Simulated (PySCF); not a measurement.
Gas-phase reaction: 4 C2H3Cl ⇌ C2Cl4 + 2 C3H6 (cyclic)

Computed with PySCF and rigid-rotor harmonic-oscillator thermochemistry at 1 bar. † marks an energy on the PBE0/def2-TZVP geometry and frequencies; other levels use their own. MP2 freezes the core. 6-31G* has spherical d functions here. All species are closed-shell singlets. B3LYP is the form with VWN-RPA correlation. MP2 isn't extrapolated to the basis-set limit; its ΔH°(298 K) is -62.0 kJ in def2-SVP and -40.7 kJ in def2-TZVPP. The harmonic model lacks anharmonicity and excited electronic states, which grow with temperature; levels with a mode under 35 cm⁻¹ are left out. Soft modes under 120 cm⁻¹ make the harmonic entropy rough for C2Cl4.

ΔH° and ΔS° at 298 K: B3LYP/6-31G* 16 kJ, -240 J/K; B3LYP/def2-TZVP† 40 kJ, -240 J/K; BLYP/def2-TZVP† 70 kJ, -240 J/K; HF/6-31G* 48 kJ, -242 J/K; MP2/def2-SVP† -62 kJ, -240 J/K.

Task: With the heat capacities included, give log10 K (1 bar) at 600, 800, 1000, 1600, 2000 K from B3LYP/6-31G*, B3LYP/def2-TZVP†, BLYP/def2-TZVP†, HF/6-31G*, MP2/def2-SVP†.

Result: 
| T (K) | B3LYP/6-31G* | B3LYP/def2-TZVP† | BLYP/def2-TZVP† | HF/6-31G* | MP2/def2-SVP† |
|---|---|---|---|---|---|
| 600 | -14.0 | -16.1 | -18.7 | -16.9 | -7.2 |
| 800 | -13.6 | -15.2 | -17.1 | -15.9 | -8.5 |
| 1000 | -13.4 | -14.6 | -16.2 | -15.2 | -9.3 |
| 1600 | -12.9 | -13.7 | -14.7 | -14.1 | -10.4 |
| 2000 | -12.7 | -13.3 | -14.1 | -13.7 | -10.7 |
